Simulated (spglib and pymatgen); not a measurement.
# SrCu9Sn4 in I4/mcm

Space group I4/mcm (No. 140); a = 8.6958 Å, b = 8.6958 Å, c = 12.5846 Å, α = 90.00°, β = 90.00°, γ = 90.00°

| atom | site | symmetry | x | y | z |
|---|---|---|---|---|---|
| Sr | 4a | 422 | 0.0000 | 0.0000 | 0.2500 |
| Cu | 16l | ..m | 0.3911 | 0.1089 | 0.1745 |
| Cu | 16k | m.. | 0.2027 | 0.0561 | 0.0000 |
| Cu | 4d | m.mm | 0.0000 | 0.5000 | 0.0000 |
| Sn | 16l | ..m | 0.1844 | 0.3156 | 0.1251 |

**Question.** Do the factor-group analysis of the Γ-point phonons.

**Answer.** Point group 4/mmm, 28 atoms in the primitive cell, 84 modes. Γ = 6A1g + 5A2g + 4B1g + 6B2g + 9Eg + 3A1u + 7A2u + 6B1u + 3B2u + 13Eu. Acoustic: A2u + Eu. IR active: 6A2u + 12Eu. Raman active: 6A1g + 4B1g + 6B2g + 9Eg. Silent: 5A2g + 3A1u + 6B1u + 3B2u. (Labels as in phonopy's character tables, standard setting.)

Coordinates from mp-1192662 of the Materials Project (computed, not measured). (spglib and pymatgen; tolerance 0.01 Å.)
